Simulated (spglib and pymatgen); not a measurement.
Space group Pnma (No. 62); a = 5.425 Å, b = 7.307 Å, c = 5.082 Å, α = β = γ = 90.00°

```
atom  site  symmetry       x       y       z
----  ----  --------  ------  ------  ------
Er      4c       .m.  0.0744  0.2500  0.9789
Co      4b        -1  0.0000  0.0000  0.5000
O       4c       .m.  0.4685  0.2500  0.1050
O       8d         1  0.1980  0.5524  0.1905
```

Treat the ions as point charges Er +3, Co +3, O -2: what are the Madelung potentials and the lattice sum per formula unit?

Ewald energy -174.31 eV per ErCoO3 (-16818 kJ/mol). Potentials: Er (4c) -31.04 V, Co (4b) -37.31 V, O (4c) 24.23 V, O (8d) 23.77 V (zero of potential: the cell average). This is the point-charge term alone, without repulsion, polarisation or covalency.

Coordinates from mp-562779 of the Materials Project (computed, not measured). By spglib and pymatgen, symprec 0.01 Å.
